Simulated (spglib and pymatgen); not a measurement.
Space group Pnma (No. 62); a = 8.0211 Å, b = 3.9090 Å, c = 10.7021 Å, α = 90.00°, β = 90.00°, γ = 90.00°

| atom | site | symmetry | x | y | z |
|---|---|---|---|---|---|
| Li | 4c | .m. | 0.4936 | 0.2500 | 0.1110 |
| Ca | 4c | .m. | 0.1324 | 0.2500 | 0.8647 |
| Ge | 4c | .m. | 0.2268 | 0.2500 | 0.5643 |
| Ge | 4c | .m. | 0.1629 | 0.2500 | 0.1792 |

All Ge atoms are moved by 0.15 Å along [010], the rest is kept.

Q: Give the symmetry of the changed crystal and its independent sites.

A: Orthorhombic, point group mm2 (order 4, from 8), Pearson symbol oP16. Geometry alone; nothing is said of energy. Sites in one of the equivalent settings:

Space group Pna2₁ (No. 33); a = 8.0211 Å, b = 10.7021 Å, c = 3.9090 Å, α = 90.00°, β = 90.00°, γ = 90.00°

```
atom  site  symmetry       x       y       z
----  ----  --------  ------  ------  ------
Li      4a         1  0.4936  0.1110  0.2500
Ca      4a         1  0.1324  0.8647  0.2500
Ge      4a         1  0.2268  0.5643  0.2116
Ge      4a         1  0.1629  0.1792  0.2116
```

The structure is the DFT-relaxed one (GGA, GGA+U or r2SCAN) of Materials Project entry mp-13917. Analysis: spglib and pymatgen, 0.01 Å.
